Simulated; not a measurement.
**Screening in KMgF3 (Pm-3m)**

Wanted: ε∞ of KMgF3 (Pm-3m) from perturbation theory, a sum over states and the RPA step of G0W0, with cost.

Calculated with an electronic-structure code; linear response on PBE, plane waves, PAW.

Report form: the programs' logs are mostly left out.

### 1. The structure

It takes space group Pm-3m (No. 221, cubic). The conventional cell has a = 3.986 Å, b = 3.986 Å, c = 3.986 Å, α = 90.00°, β = 90.00°, γ = 90.00°. K has 12 F at 2.82 Å nearest. Nearest to Mg lie 6 F at 1.99 Å. Nearest to F lie 2 Mg at 1.99 Å and 4 K at 2.82 Å. Farther neighbours and most contacts between anions are not listed.

The cell and positions come from the Crystallography Open Database and are kept as given unless a step says otherwise.

### 2. Response to a homogeneous field

ε∞ sets how strongly the crystal screens. Perturbation theory gives it with local fields and without a sum over empty bands.

This step: dielectric response by perturbation theory, PBE, plane waves, PAW; PAW set soft_1.

File input.yaml:

```yaml
crystal:
  lattice:
    - [3.9859, 0.0, 0.0]
    - [0.0, 3.9859, 0.0]
    - [0.0, 0.0, 3.9859]
  atoms:
    - { symbol: K, position: [0.5, 0.5, 0.5] }
    - { symbol: Mg, position: [0.0, 0.0, 0.0] }
    - { symbol: F, position: [0.5, 0.0, 0.0] }
    - { symbol: F, position: [0.0, 0.5, 0.0] }
    - { symbol: F, position: [0.0, 0.0, 0.5] }
kpoints:
  mp_grid: { grid: [6, 6, 6] }
hamiltonian:
  xc: pbe
  pseudopotentials: { kind: paw, paw: { folder: soft_1 } }
scf:
  occupations: { method: fixed }
dielectric: {}
```

Started as:

```console
> dft run input.yaml --threads 2 --pin off --max-ram 92160MiB --backend cuda --events-out ev --progress --plain --runs-dir out --devices 1 --max-vram 13GiB
```

Wall time 8.4 s (1 × NVIDIA H100 80GB HBM3 (shared by 6 runs) with 2 threads of AMD EPYC 7R13 (Zen 3), shared host); peak memory 1 GiB; 7.8 s of CPU time.

One over ε∞ averages 0.48, above the quarter of exact exchange in PBE0, which should therefore fall short.

High-frequency dielectric tensor:

```
2.09 0.00 0.00
0.00 2.09 0.00
0.00 0.00 2.09
```

Born effective charge (e), principal values of the symmetric part by kind of site:

```
atom  atoms with these values    low  middle   high   mean
  K1                        1   1.19    1.19   1.19   1.19
 Mg2                        1   2.01    2.01   2.01   2.01
  F3                        3  -1.27   -0.96  -0.96  -1.06
```

In full for K1:

```
1.19 0.00 0.00
0.00 1.19 0.00
0.00 0.00 1.19
```

### 3. Independent-particle spectrum

The independent-particle spectrum shows where the oscillator strength lies, before excitons and local fields.

This step: independent-particle optics on PBE, plane waves, PAW; PAW set soft_1.

input.yaml: that of step 2 with these lines changed.

```diff
@@ -18,2 +18,4 @@
   occupations: { method: fixed }
-dielectric: {}
+  n_extra_bands: 43
+output:
+  optics: { e_range: [0, 25], de: 0.1, sigma: 0.2 }
```

Elapsed: 17 s, on 1 × NVIDIA H100 80GB HBM3 (shared by 6 runs) with 2 threads; peak memory 1.2 GiB; 27 s of CPU time.

Numbers from this step:

```
ε∞ without local fields (xx, yy, zz)                                   : 2.170, 2.170, 2.170
electrons in the f-sum (xx, yy, zz)                                    : 21.00, 21.00, 21.00
bands in the explicit sum (the static value is completed to all bands) : 63
```

The sum gives ε∞ = 2.17 without local fields.

The ε₂, xx=yy=zz has structure finer than the step of the table below, so its rows give means over 1 eV, whole bins alone (the curve runs from 0 to 25 eV). Peaks (eV: height): 11.5: 2.71, 16.3: 1.74, 17.8: 1.93, 20.0: 3.17, 21.7: 4.63, 23.4: 1.67.

Independent particles, no local fields, Gaussian width 0.2 eV. Table of ε₂, xx=yy=zz by photon energy; means over each step:

```csv
photon energy (eV),"ε₂, xx=yy=zz"
6,0
7,0.00143
8,0.277
9,0.565
10,0.795
11,2.09
12,1.72
13,1.32
14,0.692
15,0.798
16,1.23
17,1.07
18,1.63
19,1.93
20,2.92
21,2.37
22,3.08
23,1.02
24,0.897
```

The loss function, xx=yy=zz has structure finer than the step of the table below, so its rows give means over 1 eV, whole bins alone (the curve runs from 0 to 25 eV). Peaks (eV: height): 12.0: 0.437, 20.9: 0.502, 23.0: 1.39, 24.0: 1.38.

Independent particles, no local fields, Gaussian width 0.2 eV. Table of loss function, xx=yy=zz by photon energy; means over each step:

photon energy (eV), loss function, xx=yy=zz and a bar:
```
        6       0.00 
        7       0.00 
        8       0.03 #
        9       0.07 ##
       10       0.08 ##
       11       0.15 ####
       12       0.35 ##########
       13       0.31 #########
       14       0.24 #######
       15       0.19 #####
       16       0.19 #####
       17       0.18 #####
       18       0.23 ######
       19       0.22 ######
       20       0.25 #######
       21       0.35 ##########
       22       0.26 #######
       23       0.87 ########################
       24       1.08 ##############################
```

### 4. RPA screening from the G0W0 run

G0W0 replaces the xc potential by the self-energy, built once from these orbitals. Only a window of levels is corrected, while the sums run over the empty bands that the input names. This step takes PAW set soft_1 files.

This step: G0W0 on PBE, plane waves, PAW; PAW set soft_1.

input.yaml, the sections that differ from step 3:

```yaml
kpoints:
  mp_grid: { grid: [4, 4, 4] }
scf:
  occupations: { method: fixed }
gw:
  n_empty_bands: 406
  ecut_chi: 200.0
  qp_bands: [v2, c2]
  qp_kpoints: band_edges
  screening: { model: contour_deformation }
# crystal, hamiltonian: as in step 3
# output: removed
```

Run time: 21 s. Hardware: 1 × NVIDIA H100 80GB HBM3 (shared by 6 runs) with 2 threads; peak memory 1.4 GiB; 17 s of CPU time.

Numbers from this step:

| Item | Value |
| --- | --- |
| bands summed | 426 |
| RPA ε∞ on this mesh (eigenvalues) | 2.007, 2.007, 2.007 |
| plane waves in the screening matrix | 437 |
| G0W0 gap on the mesh | 11.34 eV |
| k of the valence top | -0.5, -0.5, -0.5 |
| k of the conduction bottom | 0, 0, 0 |
| starting gap on the mesh | 7.334 eV |
| least direct G0W0 gap on the computed points | 11.67 eV |

The gap on the mesh goes from 7.33 eV to 11.34 eV, a correction of +4.00 eV. Between the two edge states, bare exchange in place of the xc potential would open the gap by 12.59 eV, and correlation takes back 8.59 eV.

Mean over the mesh in bins of 0.25 1/Å. Table of static inverse dielectric function, diagonal by length of q+G:

```csv
length of q+G (Å⁻¹),"static inverse dielectric function, diagonal"
0.50,0.522
0.73,0.545
1.25,0.615
1.53,0.654
1.76,0.684
2.04,0.723
2.51,0.782
2.76,0.812
3.01,0.836
3.49,0.875
3.73,0.890
3.99,0.904
4.25,0.916
4.76,0.934
5.01,0.942
5.26,0.949
5.75,0.961
6.00,0.966
6.25,0.971
6.50,0.975
7.00,0.982
7.19,0.984
```

### 5. The values together

Times are wall times on 1 × NVIDIA H100 80GB HBM3 (shared by 6 runs) with 2 threads of AMD EPYC 7R13 (Zen 3), shared host, good to a factor of about two.

```
                                          method   mesh  ε∞, low  middle  high  mean   time
perturbation theory (local fields and xc kernel)  6×6×6     2.09    2.09  2.09  2.09  8.4 s
               sum over states (no local fields)  6×6×6     2.17    2.17  2.17  2.17   17 s
           RPA with local fields, on the GW mesh  4×4×4     2.01    2.01  2.01  2.01   21 s
```

### 6. Results

```yaml
perturbation_theory_local_fields_and_xc_kernel: 2.09, 2.09, 2.09
sum_over_states_no_local_fields: 2.17, 2.17, 2.17
rpa_with_local_fields_on_the_gw_mesh: 2.01, 2.01, 2.01
```

What this shows: Mean Born effective charge: K1 1.19, Mg2 2.01, F3 -1.06 e. The most distinct maxima of the ε₂, xx=yy=zz lie at 11.5, 16.3, 17.8, 20.0 and 21.7 eV, the highest at 21.7 eV. Distinct peaks of the loss function, xx=yy=zz stand at 12.0, 20.9, 23.0 and 24.0 eV; the one at 23 eV is strongest. The sum without local fields gives 2.17 in the mean against 2.09 by perturbation theory; local fields lower ε∞ and the xc kernel gives part of it back, though the sum also carries the error of its own mesh. The RPA values on the 4×4×4 mesh average 0.96 times those of perturbation theory (means 2.01 and 2.09). Without the xc kernel RPA should lie a little lower, as the mean does. PBE usually puts the gap too low, which tends to raise ε∞. Ions are clamped, so the lattice part of the static constant is not in these numbers.

[Paths, hosts, dates, memory and timing lines, banners, echoed tables and standing remarks are left out of the program output.]

[Logs are printed without paths, hosts, clocks, repeated set-up lines and the standing remarks that a program may print on its own settings, such as how far it seeks lower states.]

[Runs of the session that timed out or met a known fault of the program may be left out.]

[Cells called generated may have been cut or substituted from an entry of the Crystallography Open Database or the Materials Project.]

[Hosts, paths, dates, database ids (printed as entryN), source tags and the programs' standing remarks are cut or masked in the printed files.]
